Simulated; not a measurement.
# Transmission past a defect: armchair graphene nanoribbon (N = 4, H edges), Si in place of one edge or surface C, part 4 of 5

Wanted: the relaxed defect and the transmission past it, beside the channels of the perfect wire.

DFT PBE, plane waves, PAW; relaxation of a wire's period (the session's first sound run).

So far. Step 2 (The relaxed wire): The cell's length comes to 4.324 Å with spin left out. Step 3 (The wire at its relaxed period): At the computed energy nearest the Fermi level there are 0 channels a spin; the gap is 2.46 eV.

### 4. Relaxation of the scattering region (continued)

Level of this step: DFT PBE, plane waves, PAW; relaxation of a junction in a wire, ends held.

The steps of the relaxation:

```
step  energy less that of the first step (eV)  largest force component (eV/Å)
   1                                   0.0000                         16.6262
   2                                  -3.6958                          7.0425
   3                                  -5.0994                          1.7939
   4                                  -5.5515                          0.6438
   5                                  -5.7642                          0.4581
   6                                  -5.8935                          0.1763
   7                                  -5.8930                          0.4794
   8                                  -5.9127                          0.0805
   9                                  -5.9249                          0.0764
  10                                  -5.9374                          0.1451
  11                                  -5.9534                          0.1624
  12                                  -5.9684                          0.1501
  13                                  -5.9790                          0.0961
  14                                  -5.9858                          0.1019
  15                                  -5.9929                          0.0827
  16                                  -6.0002                          0.0605
  17                                  -6.0058                          0.0801
  18                                  -6.0084                          0.1013
  19                                  -6.0094                          0.0820
  20                                  -6.0102                          0.0337
```

Relaxation step 7 was tried and not accepted.

The atoms that moved most (Å):

```
atom      dx     dy      dz  length
 H35  -0.592  1.676  -0.227   1.792
 H42   0.084  1.555   0.482   1.630
 C39  -0.112  1.202   0.303   1.245
Si37  -0.346  0.665  -0.040   0.751
 C43  -0.086  0.729   0.089   0.740
 C33  -0.053  0.568  -0.085   0.576
 C40  -0.132  0.504   0.021   0.522
 C45  -0.033  0.493   0.070   0.499
```

This step gave:

```
energy at zero smearing : -14876.1623 eV
```

The largest force component on a free atom ends at 0.034 eV/Å, under the limit of 0.07. Si ends nearest to H at 1.48 Å, C at 1.73 Å and C at 1.80 Å. 6 atoms of the wire itself, hydrogen apart, moved by over 0.45 Å, up to 1.24 Å.

### 5. The open system

This step: DFT PBE, plane waves, PAW; transmission of a junction in a wire.

The cell is now read as a scatterer between two semi-infinite leads, named by two sites one period apart. The scattering states in its self-consistent potential are matched to the leads' states at each energy. One point across is taken, as for a wire in vacuum.

File input.yaml:

```yaml
crystal:
  lattice:
    - [12.543, 0.0, 0.0]
    - [0.0, 7.0, 0.0]
    - [0.0, 0.0, 30.2674500853]
  atoms:
    - { symbol: C, position: [0.354757898, 0.5, 0.001179639] }
    - { symbol: C, position: [0.548978842, 0.5, 0.999903585] }
    - { symbol: C, position: [0.354757898, 0.5, 0.046439409] }
    - { symbol: C, position: [0.548978842, 0.5, 0.047715463] }
    - { symbol: H, position: [0.721727157, 0.5, 0.055671512] }
    - { symbol: H, position: [0.27823797, 0.5, 0.063376107] }
    - { symbol: C, position: [0.450986285, 0.5, 0.071332156] }
    - { symbol: C, position: [0.645207229, 0.5, 0.07260821] }
    - { symbol: C, position: [0.450986285, 0.5, 0.119144034] }
    - { symbol: C, position: [0.645207229, 0.5, 0.11786798] }
    - { symbol: H, position: [0.27823797, 0.5, 0.127100083] }
    - { symbol: H, position: [0.721727157, 0.5, 0.134804679] }
    - { symbol: C, position: [0.354757898, 0.5, 0.144036782] }
    - { symbol: C, position: [0.548978842, 0.5, 0.142760728] }
    - { symbol: C, position: [0.354757898, 0.5, 0.189296552] }
    - { symbol: C, position: [0.548978842, 0.5, 0.190572605] }
    - { symbol: H, position: [0.721727157, 0.5, 0.198528655] }
    - { symbol: H, position: [0.27823797, 0.5, 0.20623325] }
    - { symbol: C, position: [0.450986285, 0.5, 0.214189299] }
    - { symbol: C, position: [0.645207229, 0.5, 0.215465353] }
    - { symbol: C, position: [0.450986285, 0.5, 0.262001177] }
    - { symbol: C, position: [0.645207229, 0.5, 0.260725123] }
    - { symbol: H, position: [0.27823797, 0.5, 0.269957226] }
    - { symbol: H, position: [0.721727157, 0.5, 0.277661821] }
    - { symbol: C, position: [0.3544887989, 0.5092321692, 0.286420772] }
    - { symbol: C, position: [0.5490391143, 0.5036769757, 0.2855540236] }
    - { symbol: C, position: [0.3539927621, 0.534044324, 0.3310868677] }
    - { symbol: C, position: [0.5482986532, 0.5196124974, 0.3331262243] }
    - { symbol: H, position: [0.7190627214, 0.4891071021, 0.344625992] }
    - { symbol: H, position: [0.2777074243, 0.5412688115, 0.3484013091] }
    - { symbol: C, position: [0.4502338972, 0.5460462094, 0.3555241337] }
    - { symbol: C, position: [0.6413734184, 0.5127632822, 0.3598686982] }
    - { symbol: C, position: [0.4467530969, 0.5810732593, 0.4020411876] }
    - { symbol: C, position: [0.636782583, 0.5286041944, 0.4050808203] }
    - { symbol: H, position: [0.2310491562, 0.7394021926, 0.4053132436] }
    - { symbol: H, position: [0.7114585773, 0.5138321618, 0.4230567923] }
    - { symbol: Si, position: [0.3271859072, 0.6664961469, 0.4284299621] }
    - { symbol: C, position: [0.5397409912, 0.5636626226, 0.4286992453] }
    - { symbol: C, position: [0.3458543368, 0.6717638785, 0.4850227877] }
    - { symbol: C, position: [0.5384653671, 0.5720404743, 0.476965204] }
    - { symbol: H, position: [0.7098724076, 0.5286482265, 0.4828410781] }
    - { symbol: H, position: [0.2849525607, 0.7221849858, 0.5078570308] }
    - { symbol: C, position: [0.4441222721, 0.6041740767, 0.5028340639] }
    - { symbol: C, position: [0.6352100689, 0.5440915578, 0.5008154783] }
    - { symbol: C, position: [0.4483546005, 0.5704569403, 0.5500262822] }
    - { symbol: C, position: [0.6405221314, 0.536474285, 0.5460528783] }
    - { symbol: H, position: [0.2758256956, 0.5579281418, 0.5577280554] }
    - { symbol: H, position: [0.7183440093, 0.5182242817, 0.5615004757] }
    - { symbol: C, position: [0.3523922014, 0.5547359453, 0.5747531145] }
    - { symbol: C, position: [0.5467241046, 0.5437382629, 0.5722338959] }
    - { symbol: C, position: [0.3532010633, 0.5266428467, 0.6194219489] }
    - { symbol: C, position: [0.5479915299, 0.5230021991, 0.6196707742] }
    - { symbol: H, position: [0.7208880219, 0.5130078914, 0.6267219427] }
    - { symbol: H, position: [0.277067648, 0.5117604499, 0.636404587] }
    - { symbol: C, position: [0.4504158311, 0.5168146824, 0.6434164757] }
    - { symbol: C, position: [0.6447160702, 0.5109348905, 0.6440454243] }
    - { symbol: C, position: [0.4510278608, 0.5035609348, 0.6908598839] }
    - { symbol: C, position: [0.6452262178, 0.5009023196, 0.6892701676] }
    - { symbol: H, position: [0.2781700335, 0.5008833735, 0.6985418506] }
    - { symbol: H, position: [0.7218982226, 0.4949941876, 0.7061404037] }
    - { symbol: C, position: [0.354757898, 0.5, 0.715465353] }
    - { symbol: C, position: [0.548978842, 0.5, 0.714189299] }
    - { symbol: C, position: [0.354757898, 0.5, 0.760725123] }
    - { symbol: C, position: [0.548978842, 0.5, 0.762001177] }
    - { symbol: H, position: [0.721727157, 0.5, 0.769957226] }
    - { symbol: H, position: [0.27823797, 0.5, 0.777661821] }
    - { symbol: C, position: [0.450986285, 0.5, 0.785617871] }
    - { symbol: C, position: [0.645207229, 0.5, 0.786893925] }
    - { symbol: C, position: [0.450986285, 0.5, 0.833429748] }
    - { symbol: C, position: [0.645207229, 0.5, 0.832153694] }
    - { symbol: H, position: [0.27823797, 0.5, 0.841385798] }
    - { symbol: H, position: [0.721727157, 0.5, 0.849090393] }
    - { symbol: C, position: [0.354757898, 0.5, 0.858322496] }
    - { symbol: C, position: [0.548978842, 0.5, 0.857046442] }
    - { symbol: C, position: [0.354757898, 0.5, 0.903582266] }
    - { symbol: C, position: [0.548978842, 0.5, 0.90485832] }
    - { symbol: H, position: [0.721727157, 0.5, 0.912814369] }
    - { symbol: H, position: [0.27823797, 0.5, 0.920518964] }
    - { symbol: C, position: [0.450986285, 0.5, 0.928475014] }
    - { symbol: C, position: [0.645207229, 0.5, 0.929751067] }
    - { symbol: C, position: [0.450986285, 0.5, 0.976286891] }
    - { symbol: C, position: [0.645207229, 0.5, 0.975010837] }
    - { symbol: H, position: [0.27823797, 0.5, 0.984242941] }
    - { symbol: H, position: [0.721727157, 0.5, 0.991947536] }
kpoints:
  mp_grid: { grid: [1, 1, 3] }
scf:
  occupations: { method: fermi_dirac, width: 0.05 }
hamiltonian:
  xc: pbe
output:
  transmission:
    e_range: [-1.5, 1.5]
    de: 0.05
    kmesh: [1, 1]
    reduced_basis: true
    leads: [[72, 0]]
  dos: { projected: true, e_range: [-4, 3] }
  write_potential: true
  write_density: true
  volumetric_format: npy
  elf: true
basis:
  ecutwfc: "340 eV"
```

Launch:

```
dft run input.yaml --threads 8 --pin off --max-ram 16384MiB --backend cpu --events-out ev --progress --plain --runs-dir out
```

Numbers of over 12 decimals in the logs are rounded to 6 here.

The program printed:

```text
[...]
Crystal: 84 atoms, lattice volume = 2657.512 Å³
Basis set: ecut = 340 eV, 37915 PW (Γ)
Bands: 210, of which v1, the nominal top of the filled ones, is band 126 counted from 1 (125 counted from 0)
Symmetry: 1 space group operations
[...]
k-points: 2 of 3 (time reversal used)
[...]
SCF iter   1: F=—  HF=-14876.188977 eV  |F-HF|=—  |Δ(HF+E_count)|=         —  Δρ=2.94e-3  dr2=3.72e-1  ethr=1.77e-3  ⟨swp⟩=6.0  Hψ=1943  notcnv=0  defer=100
[...]
SCF iter  10: F=-14876.161541 eV  HF=-14876.161541 eV  |F-HF|=3.36e-9  |Δ(HF+E_count)|=   7.67e-8  Δρ=7.63e-7  dr2=1.22e-8  ethr=3.97e-11  ⟨swp⟩=25.5  Hψ=3869  notcnv=0
SCF 1 converged in 10 iterations: F = -14876.161541 eV  dr2 = 1.22e-8
[...]
transmission: 8 of 56 steps passed
transmission: 12 of 56 steps passed
[...]
transmission: 56 of 56 steps passed
WARN: The output density's exchange-correlation potential varies sharply where the density is thin. Do not read a vacuum level from v_tot or v_xc, or from such a field of the output density. On a cell that repeats whose density bears no net charge and no dipole along the vacuum's axis use v_es (v_loc + v_h of the components); under efield.dipole_correction with no amplitude use v_es + v_field, which holds any externa [...]
SCF converged after 10 iterations
Free energy (F): -14876.161541 eV
[...]
Internal energy: -14876.161541 eV  (E = F + TS)
E sigma→0 (E₀):  -14876.161541 eV
Fermi energy:    -1.479585 eV
[...]
--- Band table (eV) ---
  k-point 0: bands = [... 122 lower, -3.0391, -2.9715, -2.8790, -2.5826, -0.3955, -0.3113, -0.2004, -0.1312, ... 80 higher]
  k-point 1: bands = [... 122 lower, -3.1103, -3.0344, -2.8682, -2.5873, -0.3198, -0.2878, -0.2101, -0.0945, ... 80 higher]
--- Transmission ---
  basis      : 625 plane waves across, 56 finite elements along
  points     : 1, standing for a mesh of 1 x 1
[...]
crystal 0  : C8H4, at the sites [72, 0], period 4.3239 Å, over 17.30 Å; its Hamiltonian steps by up to 44.7 meV: too much for a lead, lay more layers or, if its atoms are ordered, name the step of that order
[...]
channels       : 0.000000e0 a spin
[...]
slowest decay  : 0.1647 /Å at (0.0000, 0.0000)
  junction   : crystal 0 to crystal 0, 1.10 to 27.04 Å
    transmission   : 0.000000e0 a spin
[...]
```

Elapsed: 3.4 min, on 8 threads of Arm Neoverse V1, shared host; peak memory 7.2 GiB.

Numbers from this step:

```
transmission at the energy nearest the Fermi level, one spin    : 0
step of the lead's Hamiltonian                                  : 44.7 meV
slowest decay in the lead at the energy nearest the Fermi level : 0.1647 Å⁻¹
```

Transmission, one spin against energy, zero at the Fermi level:

energy (eV), transmission, one spin and a bar:
```
    -1.50       0.71 #############
    -1.40       0.07 #
    -1.35       0.02 
    -1.25       0.00 
    -1.20       0.00 
    -1.10       0.00 
    -1.00       0.00 
    -0.95       0.00 
    -0.85       0.00 
    -0.75       0.00 
    -0.70       0.00 
    -0.60       0.00 
    -0.55       0.00 
    -0.45       0.00 
    -0.35       0.00 
    -0.30       0.00 
    -0.20       0.00 
    -0.10       0.00 
    -0.05       0.00 
     0.00       0.00 
     0.05       0.00 
     0.10       0.00 
     0.20       0.00 
     0.30       0.00 
     0.35       0.00 
     0.45       0.00 
     0.55       0.00 
     0.60       0.00 
     0.70       0.00 
     0.75       0.00 
     0.85       0.00 
     0.95       0.00 
     1.00       0.00 
     1.10       0.00 
     1.20       0.65 ############
     1.25       0.81 ###############
     1.35       1.17 ######################
     1.40       1.37 ##########################
     1.50       1.59 ##############################
```

The open channels of the lead, one spin by energy, zero at the Fermi level:

energy (eV), open channels of the lead, one spin and a bar:
```
    -1.50       2.00 ##############################
    -1.40       1.00 ###############
    -1.35       1.00 ###############
    -1.25       0.00 
    -1.20       0.00 
    -1.10       0.00 
    -1.00       0.00 
    -0.95       0.00 
    -0.85       0.00 
    -0.75       0.00 
    -0.70       0.00 
    -0.60       0.00 
    -0.55       0.00 
    -0.45       0.00 
    -0.35       0.00 
    -0.30       0.00 
    -0.20       0.00 
    -0.10       0.00 
    -0.05       0.00 
     0.00       0.00 
     0.05       0.00 
     0.10       0.00 
     0.20       0.00 
     0.30       0.00 
     0.35       0.00 
     0.45       0.00 
     0.55       0.00 
     0.60       0.00 
     0.70       0.00 
     0.75       0.00 
     0.85       0.00 
     0.95       0.00 
     1.00       0.00 
     1.10       0.00 
     1.20       1.00 ###############
     1.25       2.00 ##############################
     1.35       2.00 ##############################
     1.40       2.00 ##############################
     1.50       2.00 ##############################
```

Projected DOS an atom over height of the atomic layer and energy from the Fermi level.  broadened by a Gaussian of 0.15 eV, since few k-points sample the long cell.

Ten even steps from '_' (0.000 states/eV) to '@' (0.485 states/eV), each cell a mean:
```
%%==============--==--==%%==--------==--================--
++----------========++++@@++----::::........::..::::::::..
________________..__........______________________________
__________________________________________________________
__________________________________________________________
__________________________________________________________
__________________________________________________________
__________________________________________________________
__________________________________________________________
________________________::::....__..______________________
..__________________....****::++..::............__..______
++--::--::::..::........----..::::::--::----------------..
++------==----==::--..::::::..::::::----====----------::::
==--::::--::==------..--::::....--::----::::::::::::----..
==::::--::::::..--::::--..::....--::::::::..::::::::::::..
::::::::::::....--::::--::::::..::::..::::::::::::::::::..
--::::..::::..::::..::--::::::..::::....::::..::::..::::..
==::..::::....::::..::--..::::....::::..::::::..::::......
::::::::....::--....----::--==::..::--::..::----::::::::::
==----::::--==--::--==##++****++--::--==----------------::
##====--======----++++%%**##****++======++++++==========--
++========----::--==++**==++++##**++======--==--------==--
```
Columns: height of the atomic layer (Å) from 0.0357 to 30.1 (not evenly spaced); rows upwards: energy from the Fermi level (eV) from -3.98 to 1.47.

ELF in the ca plane at fractional y = 0.517, with atoms of C and H within 0.2 Å of it. It is the smooth field of the valence electrons, not physical close to the nuclei.

Ten even steps from '0' (0.00 × 1e-1) to '9' (9.97 × 1e-1), each cell a mean:
```
00000000000000000000000000000000000000000000
00000000000000000000000000000000000000000000
00000000000000000000000000000000000000000000
00001200001100001210001100000000000000001100
30016740037720016850027730004630025400037730
71049992179961059993069971038982179940179971
83269993289973269994189983159994299961289992
56657872168856657872058866658983189965568961
17832641136427832641136316832651046338823641
65558865558865558865558855657863358756658865
41036327832641036327822641136547756741146338
63358756657863358756657853247657756741257756
37844751147537844741147547757853257766656751
37844752147537744752147547756640025667755741
63358746656863358746647853468852125653358756
51036427832641046327823641157765566530036437
93179975569983189975569983025677776420179975
93189972169993289972169994014566764310299972
82069950038971169950049971013444432100179950
30015510004520015410003310001111110000025410
00000000000000000000000000000000000000000000
00000000000000000000000000000000000000000000
00000000000000000000000000000000000000000000
00000000000000000000000000000000000000000000
```
Columns run along c (16.0 Å, from fractional 0.07 to 0.60 of the cell), rows up along a (12.5 Å). Atoms in or near the plane, at fractional coordinates: C at (0.12, 0.45), C at (0.12, 0.65), H at (0.13, 0.28), H at (0.13, 0.72), C at (0.14, 0.35), C at (0.14, 0.55), C at (0.19, 0.35), C at (0.19, 0.55), H at (0.20, 0.72), H at (0.21, 0.28), C at (0.21, 0.45), C at (0.22, 0.65), C at (0.26, 0.45), C at (0.26, 0.65) and more.

Electrostatic potential energy in the ca plane at fractional y = 0.517, with atoms of C and H within 0.2 Å of it. With pseudopotentials it is smooth inside the atoms' cores, unlike the true potential.

Ten even steps from '0' (-64 eV) to '9' (2 eV), each cell a mean:
```
99999999999999999999999999999999999999999999
99999999999999999999999999999999999999999999
99999999999999999999999999999999999999999999
99999999999999999999999999999999999999999999
99999999999999999999999999999999999999999999
99989999998999989999999999999999988999989999
99736899863899855899963799737999844899626999
99963366336999974367545899855686447999853376
99850044005999860034005999850053016999840043
88655687655687555577446889864577555687555687
54005899840054005899862267337999850154005899
77436788763476336899873477447999863476336788
99851165115899851277568899887787447899841165
99851165115899851276458999987787437899841165
66336888763366336899889999999999875476336888
44005999850043006999998899999999961044006999
88655899855687656999998899999999976688655899
99974899847999965899999999999999968999964899
99999999999999999999999999999999999999999999
99999999999999999999999999999999999999999999
99999999999999999999999999999999999999999999
99999999999999999999999999999999999999999999
99999999999999999999999999999999999999999999
99999999999999999999999999999999999999999999
```
Columns run along c (16.0 Å, from fractional 0.16 to 0.69 of the cell; values clipped at the 3rd and 97th percentile), rows up along a (12.5 Å). Atoms in or near the plane, at fractional coordinates: C at (0.19, 0.35), C at (0.19, 0.55), H at (0.20, 0.72), H at (0.21, 0.28), C at (0.21, 0.45), C at (0.22, 0.65), C at (0.26, 0.45), C at (0.26, 0.65), H at (0.27, 0.28), H at (0.28, 0.72), C at (0.29, 0.35), C at (0.29, 0.55), C at (0.33, 0.35), C at (0.33, 0.55) and more.

(Part 4 of 5 ends here.)

[Logs are printed without paths, hosts, clocks, repeated set-up lines and the standing remarks that a program may print on its own settings, such as how far it seeks lower states.]

[Hosts, paths, dates, database ids (printed as entryN), source tags and the programs' standing remarks are cut or masked in the printed files.]
